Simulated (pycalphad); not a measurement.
CALPHAD calculation (pycalphad, COST 507 light-alloy database (1999)), 1 atm. The data set is of 1999 and partly superseded. Diffusion is slow at the low end, where real alloys seldom reach equilibrium.

### Question
How does the equilibrium phase assembly of Ti-16.24Al (wt.%) change on cooling from 2600 K to 500 K?

### Answer
| T (K) | phases above | phases below |
|---|---|---|
| 1983.3 | liquid | bcc + liquid |
| 1980.7 | bcc + liquid | bcc |
| 1477.4 | bcc | bcc + hcp |
| 1455.2 | bcc + hcp | hcp |
| 1419.8 | hcp | ALM_D019 + hcp |
| 1373.7 | ALM_D019 + hcp | ALM_D019 |
Changes were sought between steps of 50 K, so a narrower field can be missed.

Database names, with the compositions (at.%) that they take in these runs: ALM_D019: Ti 74 Al 26.
